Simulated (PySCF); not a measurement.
tellurophene (C$_{4}$H$_{4}$Te), singlet, geometry from GFN2-xTB (core potentials on Te); PySCF with DF-BLYP/def2-SVP.

Here is a job for PySCF.
```python
from pyscf import gto, scf, dft

mol = gto.M(
    atom='''
C     0.51514840   -1.96389458   -0.63114858
C    -0.89984360   -1.82959129   -0.60289761
C    -1.40051607   -0.63668794   -0.22155622
Te    0.07551653    0.74466981    0.24224604
C     1.24591129   -0.88787232   -0.27439338
H     0.97480673   -2.89421104   -0.92779972
H    -1.53762454   -2.65574482   -0.87763785
H    -2.44786994   -0.40604627   -0.15809830
H     2.31962786   -0.85855104   -0.25328362
''',
    basis='def2-svp',
    ecp={'Te': 'def2-svp'},
    verbose=4,
)

mf = dft.RKS(mol)
mf.xc = 'blyp'
mf.diis = False
mf.damp = 0.3
mf.diis_start_cycle = 200
mf.max_cycle = 150
mf = mf.density_fit(auxbasis='def2-universal-jkfit')
mf.kernel()
```

The log (banner, timings and long lists left out):

```
PySCF version 2.14.0

[INPUT] verbose = 4
[INPUT] num. atoms = 9
[INPUT] num. electrons = 52
[INPUT] charge = 0
[INPUT] spin (= nelec alpha-beta = 2S) = 0
[INPUT] symmetry False subgroup None
[INPUT] Mole.unit = angstrom
[INPUT] Symbol           X                Y                Z      unit          X                Y                Z       unit  Magmom
[...]
nuclear repulsion = 233.95945750782
number of shells = 46
number of NR pGTOs = 185
number of NR cGTOs = 102
basis = def2-svp
ecp = {'Te': 'def2-svp'}

******** <class 'pyscf.df.df_jk.DFRKS'> ********
method = DFRKS
initial guess = minao
damping factor = 0.3
level_shift factor = 0
DIIS disabled
SCF conv_tol = 1e-09
SCF conv_tol_grad = None
SCF max_cycles = 150
direct_scf = False
XC library pyscf.dft.libxc version 7.1.2
    S. Lehtola, C. Steigemann, M. J. T. Oliveira, and M. A. L. Marques,  SoftwareX 7, 1–5 (2018)
XC functionals = blyp
    A. D. Becke,  Phys. Rev. A 38, 3098 (1988)
    C. Lee, W. Yang, and R. G. Parr,  Phys. Rev. B 37, 785 (1988)
    B. Miehlich, A. Savin, H. Stoll, and H. Preuss,  Chem. Phys. Lett. 157, 200 (1989)
radial grids:
    Treutler-Ahlrichs [JCP 102, 346 (1995); DOI:10.1063/1.469408] (M4) radial grids

becke partition: Becke, JCP 88, 2547 (1988); DOI:10.1063/1.454033
pruning grids: <function nwchem_prune>
grids dens level: 3
symmetrized grids: False
atomic radii adjust function: <function treutler_atomic_radii_adjust>
small_rho_cutoff = 0
Set gradient conv threshold to 3.16228e-05
Initial guess from minao.
tot grids = 117664
init E= -395.490520548143
[...]
cycle= 1 E= -419.1084088518  delta_E= -23.6  |g|= 3.72  |ddm|= 9.49
[...]
cycle= 2 E= -413.301876592226  delta_E= 5.81  |g|= 4.43  |ddm|= 23.2
[...]
cycle= 3 E= -398.616727370375  delta_E= 14.7  |g|= 6.36  |ddm|= 29.3
[...]
cycle= 4 E= -292.814534054041  delta_E=  106  |g|= 14.1  |ddm|= 69.6
[...]
cycle= 5 E= -361.656308206797  delta_E= -68.8  |g|= 8.94  |ddm|= 71.2
[...]
cycle= 6 E= -311.822375353518  delta_E= 49.8  |g|= 11.4  |ddm|= 37.9
[...]
cycle= 7 E= -356.067874844732  delta_E= -44.2  |g|= 8.89  |ddm|= 61.3
[...]
cycle= 8 E= -310.278366746349  delta_E= 45.8  |g|= 11.6  |ddm|= 60.6
[...]
cycle= 9 E= -357.124866578444  delta_E= -46.8  |g|= 9.01  |ddm|=   49
[...]
cycle= 10 E= -310.482009429593  delta_E= 46.6  |g|= 11.6  |ddm|=   49
[...]
cycle= 11 E= -357.067773438731  delta_E= -46.6  |g|=    9  |ddm|= 49.5
[...]
cycle= 12 E= -310.471159749319  delta_E= 46.6  |g|= 11.6  |ddm|= 49.5
[...]
cycle= 13 E= -357.072482555966  delta_E= -46.6  |g|=    9  |ddm|= 49.5
[...]
cycle= 14 E= -310.471707372909  delta_E= 46.6  |g|= 11.6  |ddm|= 49.5
[...]
cycle= 15 E= -357.071962768534  delta_E= -46.6  |g|=    9  |ddm|= 49.5
[...]
cycle= 16 E= -310.471685390799  delta_E= 46.6  |g|= 11.6  |ddm|= 49.5
[...]
cycle= 17 E= -357.072038465006  delta_E= -46.6  |g|=    9  |ddm|= 49.5
[...]
cycle= 18 E= -310.471706889146  delta_E= 46.6  |g|= 11.6  |ddm|= 49.5
[...]
cycle= 19 E= -357.072018582346  delta_E= -46.6  |g|=    9  |ddm|= 49.5
[...]
cycle= 20 E= -310.471718669106  delta_E= 46.6  |g|= 11.6  |ddm|= 49.5
[...]
cycle= 21 E= -357.072014985979  delta_E= -46.6  |g|=    9  |ddm|= 49.5
[...]
cycle= 22 E= -310.47172956325  delta_E= 46.6  |g|= 11.6  |ddm|= 49.5
[...]
cycle= 23 E= -357.072010108239  delta_E= -46.6  |g|=    9  |ddm|= 49.5
[...]
cycle= 24 E= -310.471738301048  delta_E= 46.6  |g|= 11.6  |ddm|= 49.5
[...]
cycle= 25 E= -357.072006501716  delta_E= -46.6  |g|=    9  |ddm|= 49.5
[...]
cycle= 26 E= -310.471745248036  delta_E= 46.6  |g|= 11.6  |ddm|= 49.5
[...]
cycle= 27 E= -357.072003711854  delta_E= -46.6  |g|=    9  |ddm|= 49.5
[...]
cycle= 28 E= -310.471750500349  delta_E= 46.6  |g|= 11.6  |ddm|= 49.5
[...]
cycle= 29 E= -357.072001732771  delta_E= -46.6  |g|=    9  |ddm|= 49.5
[...]
cycle= 30 E= -310.471754190687  delta_E= 46.6  |g|= 11.6  |ddm|= 49.5
[...]
cycle= 31 E= -357.072000494686  delta_E= -46.6  |g|=    9  |ddm|= 49.5
[...]
cycle= 32 E= -310.471756435272  delta_E= 46.6  |g|= 11.6  |ddm|= 49.5
[...]
[...]
[...]
cycle= 100 E= -310.471473891209  delta_E= 46.6  |g|= 11.6  |ddm|= 49.5
[...]
cycle= 101 E= -357.072148581564  delta_E= -46.6  |g|=    9  |ddm|= 49.5
[...]
cycle= 102 E= -310.471463254759  delta_E= 46.6  |g|= 11.6  |ddm|= 49.5
[...]
cycle= 103 E= -357.072153942284  delta_E= -46.6  |g|=    9  |ddm|= 49.5
[...]
cycle= 104 E= -310.471452719157  delta_E= 46.6  |g|= 11.6  |ddm|= 49.5
[...]
cycle= 105 E= -357.072159248556  delta_E= -46.6  |g|=    9  |ddm|= 49.5
[...]
cycle= 106 E= -310.471442291867  delta_E= 46.6  |g|= 11.6  |ddm|= 49.5
[...]
cycle= 107 E= -357.072164496912  delta_E= -46.6  |g|=    9  |ddm|= 49.5
[...]
cycle= 108 E= -310.471431979622  delta_E= 46.6  |g|= 11.6  |ddm|= 49.5
[...]
cycle= 109 E= -357.072169684234  delta_E= -46.6  |g|=    9  |ddm|= 49.5
[...]
cycle= 110 E= -310.47142178845  delta_E= 46.6  |g|= 11.6  |ddm|= 49.5
[...]
cycle= 111 E= -357.072174807723  delta_E= -46.6  |g|=    9  |ddm|= 49.5
[...]
cycle= 112 E= -310.471411723733  delta_E= 46.6  |g|= 11.6  |ddm|= 49.5
[...]
cycle= 113 E= -357.072179864933  delta_E= -46.6  |g|=    9  |ddm|= 49.5
[...]
cycle= 114 E= -310.47140179026  delta_E= 46.6  |g|= 11.6  |ddm|= 49.5
[...]
cycle= 115 E= -357.07218485367  delta_E= -46.6  |g|=    9  |ddm|= 49.5
[...]
cycle= 116 E= -310.471391992237  delta_E= 46.6  |g|= 11.6  |ddm|= 49.5
[...]
cycle= 117 E= -357.072189772014  delta_E= -46.6  |g|=    9  |ddm|= 49.5
[...]
cycle= 118 E= -310.471382333346  delta_E= 46.6  |g|= 11.6  |ddm|= 49.5
[...]
cycle= 119 E= -357.072194618307  delta_E= -46.6  |g|=    9  |ddm|= 49.5
[...]
cycle= 120 E= -310.47137281679  delta_E= 46.6  |g|= 11.6  |ddm|= 49.5
[...]
cycle= 121 E= -357.072199391132  delta_E= -46.6  |g|=    9  |ddm|= 49.5
[...]
cycle= 122 E= -310.471363445295  delta_E= 46.6  |g|= 11.6  |ddm|= 49.5
[...]
cycle= 123 E= -357.072204089288  delta_E= -46.6  |g|=    9  |ddm|= 49.5
[...]
cycle= 124 E= -310.471354221178  delta_E= 46.6  |g|= 11.6  |ddm|= 49.5
[...]
cycle= 125 E= -357.072208711778  delta_E= -46.6  |g|=    9  |ddm|= 49.5
[...]
cycle= 126 E= -310.471345146345  delta_E= 46.6  |g|= 11.6  |ddm|= 49.5
[...]
cycle= 127 E= -357.072213257755  delta_E= -46.6  |g|=    9  |ddm|= 49.5
[...]
cycle= 128 E= -310.471336222347  delta_E= 46.6  |g|= 11.6  |ddm|= 49.5
[...]
cycle= 129 E= -357.072217726633  delta_E= -46.6  |g|=    9  |ddm|= 49.5
[...]
cycle= 130 E= -310.471327450379  delta_E= 46.6  |g|= 11.6  |ddm|= 49.5
[...]
cycle= 131 E= -357.072222117882  delta_E= -46.6  |g|=    9  |ddm|= 49.5
[...]
cycle= 132 E= -310.471318831329  delta_E= 46.6  |g|= 11.6  |ddm|= 49.5
[...]
cycle= 133 E= -357.072226431225  delta_E= -46.6  |g|=    9  |ddm|= 49.5
[...]
cycle= 134 E= -310.471310365794  delta_E= 46.6  |g|= 11.6  |ddm|= 49.5
[...]
cycle= 135 E= -357.072230666443  delta_E= -46.6  |g|=    9  |ddm|= 49.5
[...]
cycle= 136 E= -310.471302054089  delta_E= 46.6  |g|= 11.6  |ddm|= 49.5
[...]
cycle= 137 E= -357.072234823491  delta_E= -46.6  |g|=    9  |ddm|= 49.5
[...]
cycle= 138 E= -310.471293896287  delta_E= 46.6  |g|= 11.6  |ddm|= 49.5
[...]
cycle= 139 E= -357.07223890245  delta_E= -46.6  |g|=    9  |ddm|= 49.5
[...]
cycle= 140 E= -310.471285892224  delta_E= 46.6  |g|= 11.6  |ddm|= 49.5
[...]
cycle= 141 E= -357.07224290348  delta_E= -46.6  |g|=    9  |ddm|= 49.5
[...]
cycle= 142 E= -310.471278041526  delta_E= 46.6  |g|= 11.6  |ddm|= 49.5
[...]
cycle= 143 E= -357.072246826846  delta_E= -46.6  |g|=    9  |ddm|= 49.5
[...]
cycle= 144 E= -310.47127034363  delta_E= 46.6  |g|= 11.6  |ddm|= 49.5
[...]
cycle= 145 E= -357.072250672907  delta_E= -46.6  |g|=    9  |ddm|= 49.5
[...]
cycle= 146 E= -310.471262797778  delta_E= 46.6  |g|= 11.6  |ddm|= 49.5
[...]
cycle= 147 E= -357.072254442159  delta_E= -46.6  |g|=    9  |ddm|= 49.5
[...]
cycle= 148 E= -310.47125540306  delta_E= 46.6  |g|= 11.6  |ddm|= 49.5
[...]
cycle= 149 E= -357.072258135086  delta_E= -46.6  |g|=    9  |ddm|= 49.5
[...]
cycle= 150 E= -310.471248158416  delta_E= 46.6  |g|= 11.6  |ddm|= 49.5
SCF not converged.
SCF energy = -310.471248158416
```

Convergence was not reached.
